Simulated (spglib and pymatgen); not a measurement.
Film: ScGa3, Pm-3m (No. 221), a = b = c = 4.0818 Å, α = β = γ = 90.00°.

Substrate: Ge, Fd-3m, origin choice 1 (No. 227), a = b = c = 5.6749 Å, α = β = γ = 90.00°; face (110).

Task: Find a small coincidence cell for low-index faces of ScGa3 on Ge (110), and its misfit.

Result: Several could match; the one computed here: lattice matching after Zur and McGill, cells up to 250 Å², about 3 % in length and 1 % in angle, strain as put on the film; geometry alone, chemistry at the interface ignored.

```
film face  film meshes  substrate meshes  area (Å²)  side 1 (Å)  side 2 (Å)  angle (°)  strain 1 (%)  strain 2 (%)
---------  -----------  ----------------  ---------  ----------  ----------  ---------  ------------  ------------
(001)                7                 5      113.9        4.01       28.37       90.0          -1.7          -0.7
(110)                1                 1       22.8        4.01        5.67       90.0          -1.7          -1.7
(111)                4                 5      113.9        5.67       20.06       90.0          -1.7          +0.3
(211)                4                 7      159.4        5.67       28.09       90.0          -1.7          -0.7
```

Ge: Structure: Materials Project mp-32, relaxed with DFT.

The structure is the DFT-relaxed one (GGA, GGA+U or r2SCAN) of Materials Project entry mp-932. Worked out with spglib and pymatgen to 0.01 Å.
